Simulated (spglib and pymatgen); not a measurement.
TbMgGa: one structure

Input:

```
CELL_PARAMETERS angstrom
      7.26213     0.00000     0.00000
     -3.63106     6.28919     0.00000
      0.00000     0.00000     4.42902
ATOMIC_POSITIONS crystal
  Tb 0.57464 0.00000 0.00000
  Tb 0.42536 0.42536 0.00000
  Tb 0.00000 0.57464 0.00000
  Mg 0.24506 0.00000 0.50000
  Mg 0.75494 0.75494 0.50000
  Mg 0.00000 0.24506 0.50000
  Ga 0.33333 0.66667 0.50000
  Ga 0.66667 0.33333 0.50000
  Ga 0.00000 0.00000 0.00000
```

**Question.** What is the symmetry of this crystal? Give space group, standard cell and sites.

**Answer.** Hexagonal, point group -6m2, Pearson symbol hP9; the primitive cell holds 9 atoms. Sites, in one of the equivalent choices of origin:

Space group P-62m (No. 189); a = b = 7.2621 Å, c = 4.4290 Å, α = β = 90.00°, γ = 120.00°

```json
[
 {"atom": "Tb", "site": "3f", "symmetry": "m2m", "x": "0.0000", "y": "0.5746", "z": "0.0000"},
 {"atom": "Mg", "site": "3g", "symmetry": "m2m", "x": "0.7549", "y": "0.7549", "z": "0.5000"},
 {"atom": "Ga", "site": "2d", "symmetry": "-6..", "x": "0.3333", "y": "0.6667", "z": "0.5000"},
 {"atom": "Ga", "site": "1a", "symmetry": "-62m", "x": "0.0000", "y": "0.0000", "z": "0.0000"}
]
```

Structure: Materials Project mp-1205835, relaxed with DFT. Worked out with spglib and pymatgen to 0.01 Å.
